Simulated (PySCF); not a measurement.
PySCF job for Al(H)3(NMe2Et) (C₄H₁₄AlN), SMILES CC[N](C)(C)->[AlH3] (connectivity only; charge and spin as stated), neutral, multiplicity 1, r2SCAN/def2-TZVP. Geometry: B3LYP-D3(BJ)/def2-SVP. The isomer is the one that the SMILES or the coordinates give; other isomers of the formula were not compared. The values are those of a single conformer.

```python
import numpy as np
from pyscf import gto, scf, dft, lo
from pyscf.data import radii

mol = gto.M(
    atom='''
    Al    1.44360368   -0.20401260    1.06280005
    H     1.34779863   -1.80057008    1.18461396
    H     2.73984924    0.40299389    0.34011453
    H     0.84696129    0.66022360    2.27107382
    C    -1.97959078   -0.26354752    1.03190020
    C    -1.22091651   -0.65055291   -0.22834786
    N     0.04640768    0.10138203   -0.46993857
    C     0.66510989   -0.41686716   -1.71021738
    C    -0.19576584    1.55240205   -0.60998733
    H    -1.35660201   -0.37214224    1.93079356
    H    -2.35492238    0.76981570    0.99686910
    H    -2.85136337   -0.92707615    1.13577458
    H    -0.94088368   -1.71290858   -0.17887783
    H    -1.86681889   -0.52036864   -1.11781383
    H     0.89093127   -1.48471108   -1.58580849
    H     1.60262477    0.11893098   -1.90433101
    H    -0.01929630   -0.28876265   -2.56741915
    H    -0.90756720    1.75331008   -1.43057599
    H    -0.59210809    1.96110944    0.32666425
    H     0.75667478    2.05403854   -0.82799398
    ''',
    basis='def2-TZVP',
    charge=0,
    spin=0,
    max_memory=1600,
    verbose=4,
)
mf = dft.RKS(mol, xc='r2scan').density_fit(auxbasis='def2-universal-jkfit')
mf.grids.level = 4
mf.conv_tol = 1e-10
mf.max_cycle = 100
mf.kernel()
mf.analyze()

# [left out here: the lines that compute and print the populations, bond orders and multipoles]
```

It prints:

```
[...]
pop of  0 Al 4dyz         0.00074
pop of  0 Al 4dz^2        0.00116
pop of  0 Al 4dxz         0.00073
pop of  0 Al 4dx2-y2      0.00110
pop of  0 Al 4f-3         0.00036
pop of  0 Al 4f-2         0.00014
pop of  0 Al 4f-1         0.00031
pop of  0 Al 4f+0         0.00009
pop of  0 Al 4f+1         0.00016
pop of  0 Al 4f+2         0.00021
pop of  0 Al 4f+3         0.00004
pop of  1 H 1s            1.18070
pop of  1 H 2s            0.00040
pop of  1 H 3s            0.00107
pop of  1 H 2px           0.00003
pop of  1 H 2py           0.00224
pop of  1 H 2pz           0.00007
pop of  2 H 1s            1.18049
pop of  2 H 2s            0.00038
pop of  2 H 3s            0.00104
pop of  2 H 2px           0.00160
pop of  2 H 2py           0.00032
pop of  2 H 2pz           0.00035
pop of  3 H 1s            1.18123
pop of  3 H 2s            0.00043
pop of  3 H 3s            0.00109
pop of  3 H 2px           0.00025
pop of  3 H 2py           0.00068
pop of  3 H 2pz           0.00144
pop of  4 C 1s            1.99990
pop of  4 C 2s            1.03839
pop of  4 C 3s            0.00213
pop of  4 C 4s            0.00083
pop of  4 C 5s            0.00002
pop of  4 C 2px           1.10832
pop of  4 C 2py           1.12212
pop of  4 C 2pz           1.06167
pop of  4 C 3px           0.00176
pop of  4 C 3py           0.00213
pop of  4 C 3pz           0.00260
pop of  4 C 4px           0.00029
pop of  4 C 4py           0.00024
pop of  4 C 4pz           0.00031
pop of  4 C 3dxy          0.00088
pop of  4 C 3dyz          0.00026
pop of  4 C 3dz^2         0.00084
pop of  4 C 3dxz          0.00119
pop of  4 C 3dx2-y2       0.00069
pop of  4 C 4dxy          0.00025
pop of  4 C 4dyz          0.00012
pop of  4 C 4dz^2         0.00029
pop of  4 C 4dxz          0.00019
pop of  4 C 4dx2-y2       0.00012
pop of  4 C 4f-3          0.00044
pop of  4 C 4f-2          0.00004
pop of  4 C 4f-1          0.00013
pop of  4 C 4f+0          0.00002
pop of  4 C 4f+1          0.00104
pop of  4 C 4f+2          0.00006
pop of  4 C 4f+3          0.00034
pop of  5 C 1s            1.99991
pop of  5 C 2s            1.02506
pop of  5 C 3s            0.00186
pop of  5 C 4s            0.00050
pop of  5 C 5s            0.00004
pop of  5 C 2px           0.92260
pop of  5 C 2py           1.06071
pop of  5 C 2pz           1.07103
pop of  5 C 3px           0.00246
pop of  5 C 3py           0.00221
pop of  5 C 3pz           0.00177
pop of  5 C 4px           0.00032
pop of  5 C 4py           0.00036
pop of  5 C 4pz           0.00046
pop of  5 C 3dxy          0.00137
pop of  5 C 3dyz          0.00073
pop of  5 C 3dz^2         0.00128
pop of  5 C 3dxz          0.00136
pop of  5 C 3dx2-y2       0.00107
pop of  5 C 4dxy          0.00011
pop of  5 C 4dyz          0.00009
pop of  5 C 4dz^2         0.00022
pop of  5 C 4dxz          0.00037
pop of  5 C 4dx2-y2       0.00033
pop of  5 C 4f-3          0.00041
pop of  5 C 4f-2          0.00005
pop of  5 C 4f-1          0.00020
pop of  5 C 4f+0          0.00003
pop of  5 C 4f+1          0.00082
pop of  5 C 4f+2          0.00012
pop of  5 C 4f+3          0.00015
pop of  6 N 1s            1.99993
pop of  6 N 2s            1.29688
pop of  6 N 3s            0.00166
pop of  6 N 4s            0.00076
pop of  6 N 5s            0.00009
pop of  6 N 2px           1.29140
pop of  6 N 2py           1.14596
pop of  6 N 2pz           1.36053
pop of  6 N 3px           0.00126
pop of  6 N 3py           0.00079
pop of  6 N 3pz           0.00176
pop of  6 N 4px           0.00046
pop of  6 N 4py           0.00008
pop of  6 N 4pz           0.00058
pop of  6 N 3dxy          0.00076
pop of  6 N 3dyz          0.00067
pop of  6 N 3dz^2         0.00112
pop of  6 N 3dxz          0.00054
pop of  6 N 3dx2-y2       0.00096
pop of  6 N 4dxy          0.00009
pop of  6 N 4dyz          0.00007
pop of  6 N 4dz^2         0.00006
pop of  6 N 4dxz          0.00012
pop of  6 N 4dx2-y2       0.00010
pop of  6 N 4f-3          0.00026
pop of  6 N 4f-2          0.00006
pop of  6 N 4f-1          0.00011
pop of  6 N 4f+0          0.00003
pop of  6 N 4f+1          0.00025
pop of  6 N 4f+2          0.00005
pop of  6 N 4f+3          0.00003
pop of  7 C 1s            1.99991
pop of  7 C 2s            1.04922
pop of  7 C 3s            0.00189
pop of  7 C 4s            0.00085
pop of  7 C 5s            0.00005
pop of  7 C 2px           1.10341
pop of  7 C 2py           1.12552
pop of  7 C 2pz           0.94562
pop of  7 C 3px           0.00222
pop of  7 C 3py           0.00206
pop of  7 C 3pz           0.00280
pop of  7 C 4px           0.00046
pop of  7 C 4py           0.00025
pop of  7 C 4pz           0.00048
pop of  7 C 3dxy          0.00115
pop of  7 C 3dyz          0.00080
pop of  7 C 3dz^2         0.00159
pop of  7 C 3dxz          0.00147
pop of  7 C 3dx2-y2       0.00111
pop of  7 C 4dxy          0.00018
pop of  7 C 4dyz          0.00009
pop of  7 C 4dz^2         0.00026
pop of  7 C 4dxz          0.00022
pop of  7 C 4dx2-y2       0.00029
pop of  7 C 4f-3          0.00060
pop of  7 C 4f-2          0.00008
pop of  7 C 4f-1          0.00018
pop of  7 C 4f+0          0.00004
pop of  7 C 4f+1          0.00076
pop of  7 C 4f+2          0.00019
pop of  7 C 4f+3          0.00009
pop of  8 C 1s            1.99991
pop of  8 C 2s            1.04633
pop of  8 C 3s            0.00188
pop of  8 C 4s            0.00085
pop of  8 C 5s            0.00005
pop of  8 C 2px           1.14584
pop of  8 C 2py           0.88663
pop of  8 C 2pz           1.14707
pop of  8 C 3px           0.00153
pop of  8 C 3py           0.00379
pop of  8 C 3pz           0.00161
pop of  8 C 4px           0.00034
pop of  8 C 4py           0.00045
pop of  8 C 4pz           0.00040
pop of  8 C 3dxy          0.00097
pop of  8 C 3dyz          0.00103
pop of  8 C 3dz^2         0.00124
pop of  8 C 3dxz          0.00117
pop of  8 C 3dx2-y2       0.00165
pop of  8 C 4dxy          0.00029
pop of  8 C 4dyz          0.00024
pop of  8 C 4dz^2         0.00015
pop of  8 C 4dxz          0.00023
pop of  8 C 4dx2-y2       0.00008
pop of  8 C 4f-3          0.00053
pop of  8 C 4f-2          0.00011
pop of  8 C 4f-1          0.00026
pop of  8 C 4f+0          0.00008
pop of  8 C 4f+1          0.00074
pop of  8 C 4f+2          0.00019
pop of  8 C 4f+3          0.00003
pop of  9 H 1s            0.85239
pop of  9 H 2s            0.00377
pop of  9 H 3s            0.00236
pop of  9 H 2px           0.00026
pop of  9 H 2py           0.00007
pop of  9 H 2pz           0.00059
pop of  10 H 1s           0.87868
pop of  10 H 2s           0.00365
pop of  10 H 3s           0.00209
pop of  10 H 2px          0.00021
pop of  10 H 2py          0.00057
pop of  10 H 2pz          0.00009
pop of  11 H 1s           0.86499
pop of  11 H 2s           0.00423
pop of  11 H 3s           0.00220
pop of  11 H 2px          0.00045
pop of  11 H 2py          0.00025
pop of  11 H 2pz          0.00011
pop of  12 H 1s           0.86570
pop of  12 H 2s           0.00384
pop of  12 H 3s           0.00262
pop of  12 H 2px          0.00013
pop of  12 H 2py          0.00077
pop of  12 H 2pz          0.00013
pop of  13 H 1s           0.89636
pop of  13 H 2s           0.00375
pop of  13 H 3s           0.00235
pop of  13 H 2px          0.00044
pop of  13 H 2py          0.00010
pop of  13 H 2pz          0.00051
pop of  14 H 1s           0.85744
pop of  14 H 2s           0.00413
pop of  14 H 3s           0.00261
pop of  14 H 2px          0.00014
pop of  14 H 2py          0.00072
pop of  14 H 2pz          0.00008
pop of  15 H 1s           0.85283
pop of  15 H 2s           0.00403
pop of  15 H 3s           0.00267
pop of  15 H 2px          0.00064
pop of  15 H 2py          0.00018
pop of  15 H 2pz          0.00015
pop of  16 H 1s           0.88534
pop of  16 H 2s           0.00391
pop of  16 H 3s           0.00235
pop of  16 H 2px          0.00030
pop of  16 H 2py          0.00009
pop of  16 H 2pz          0.00055
pop of  17 H 1s           0.88569
pop of  17 H 2s           0.00388
pop of  17 H 3s           0.00237
pop of  17 H 2px          0.00034
pop of  17 H 2py          0.00018
pop of  17 H 2pz          0.00042
pop of  18 H 1s           0.85526
pop of  18 H 2s           0.00393
pop of  18 H 3s           0.00260
pop of  18 H 2px          0.00017
pop of  18 H 2py          0.00023
pop of  18 H 2pz          0.00058
pop of  19 H 1s           0.85594
pop of  19 H 2s           0.00415
pop of  19 H 3s           0.00260
pop of  19 H 2px          0.00054
pop of  19 H 2py          0.00029
pop of  19 H 2pz          0.00011
 [note: PySCF takes these on meta-Lowdin orbitals]
 ** Mulliken atomic charges  **
charge of    0Al =      0.22745
charge of    1H =     -0.18451
charge of    2H =     -0.18418
charge of    3H =     -0.18513
charge of    4C =     -0.34763
charge of    5C =     -0.09802
charge of    6N =     -0.10744
charge of    7C =     -0.24380
charge of    8C =     -0.24565
charge of    9H =      0.14056
charge of   10H =      0.11471
charge of   11H =      0.12777
charge of   12H =      0.12681
charge of   13H =      0.09649
charge of   14H =      0.13489
charge of   15H =      0.13950
charge of   16H =      0.10745
charge of   17H =      0.10712
charge of   18H =      0.13723
charge of   19H =      0.13638
Dipole moment(X, Y, Z, Debye): -3.70082,  0.70645, -3.58695
Mulliken charges [ 0.1461 -0.1796 -0.1829 -0.183  -0.3697 -0.1103 -0.0053 -0.2825 -0.3065
  0.1694  0.1132  0.1193  0.1306  0.0942  0.1523  0.154   0.113   0.1176
  0.1566  0.1535] spin [0. 0. 0. 0. 0. 0. 0. 0. 0. 0. 0. 0. 0. 0. 0. 0. 0. 0. 0. 0.]
lowdin charges [-0.0408 -0.1291 -0.1281 -0.131  -0.298  -0.2771  0.1262 -0.2779 -0.2758
  0.1383  0.1217  0.1306  0.1471  0.129   0.1343  0.1336  0.1145  0.1162
  0.1315  0.1349] spin [0. 0. 0. 0. 0. 0. 0. 0. 0. 0. 0. 0. 0. 0. 0. 0. 0. 0. 0. 0.]
meta_lowdin charges [ 0.2274 -0.1845 -0.1842 -0.1851 -0.3476 -0.098  -0.1074 -0.2438 -0.2457
  0.1406  0.1147  0.1278  0.1268  0.0965  0.1349  0.1395  0.1075  0.1071
  0.1372  0.1364] spin [0. 0. 0. 0. 0. 0. 0. 0. 0. 0. 0. 0. 0. 0. 0. 0. 0. 0. 0. 0.]
IAO charges [ 0.4203 -0.2383 -0.2374 -0.239  -0.4295 -0.1476 -0.1807 -0.3166 -0.318
  0.1676  0.1427  0.1582  0.1564  0.1254  0.1639  0.1689  0.1364  0.1361
  0.1657  0.1656] spin [0. 0. 0. 0. 0. 0. 0. 0. 0. 0. 0. 0. 0. 0. 0. 0. 0. 0. 0. 0.]
bond order Al1-H2: Mayer 0.920, Wiberg (Lowdin) 0.924
bond order Al1-H3: Mayer 0.919, Wiberg (Lowdin) 0.919
bond order Al1-H4: Mayer 0.925, Wiberg (Lowdin) 0.923
bond order Al1-C6: Mayer 0.025, Wiberg (Lowdin) 0.109
bond order C5-C6: Mayer 0.979, Wiberg (Lowdin) 1.306
bond order Al1-N7: Mayer 0.560, Wiberg (Lowdin) 0.620
bond order C5-N7: Mayer -0.003, Wiberg (Lowdin) 0.102
bond order C6-N7: Mayer 0.905, Wiberg (Lowdin) 1.148
bond order Al1-C8: Mayer 0.019, Wiberg (Lowdin) 0.148
bond order C6-C8: Mayer 0.001, Wiberg (Lowdin) 0.170
bond order N7-C8: Mayer 0.931, Wiberg (Lowdin) 1.205
bond order Al1-C9: Mayer 0.016, Wiberg (Lowdin) 0.136
bond order C6-C9: Mayer 0.017, Wiberg (Lowdin) 0.148
bond order N7-C9: Mayer 0.920, Wiberg (Lowdin) 1.214
bond order C8-C9: Mayer 0.006, Wiberg (Lowdin) 0.169
bond order C5-H10: Mayer 0.954, Wiberg (Lowdin) 0.879
bond order C5-H11: Mayer 0.974, Wiberg (Lowdin) 0.899
bond order C5-H12: Mayer 0.966, Wiberg (Lowdin) 0.890
bond order C6-H13: Mayer 0.953, Wiberg (Lowdin) 0.840
bond order C6-H14: Mayer 0.955, Wiberg (Lowdin) 0.848
bond order C8-H15: Mayer 0.963, Wiberg (Lowdin) 0.895
bond order C8-H16: Mayer 0.959, Wiberg (Lowdin) 0.895
bond order C8-H17: Mayer 0.956, Wiberg (Lowdin) 0.905
bond order C9-H18: Mayer 0.956, Wiberg (Lowdin) 0.906
bond order C9-H19: Mayer 0.963, Wiberg (Lowdin) 0.897
bond order C9-H20: Mayer 0.962, Wiberg (Lowdin) 0.895
dipole / D [-3.7008  0.7064 -3.587 ] traceless quadrupole (Buckingham) / D A [[-3.0497  0.8961 -5.0007]
 [ 0.8961  2.3003 -0.1938]
 [-5.0007 -0.1938  0.7494]]
ESP charges [ 0.5925 -0.2967 -0.3035 -0.295  -0.4715  0.0826  0.1497 -0.6351 -0.5149
  0.1396  0.1385  0.1403  0.0739  0.049   0.1919  0.2335  0.1849  0.1753
  0.1806  0.1844]
```

The run converged.
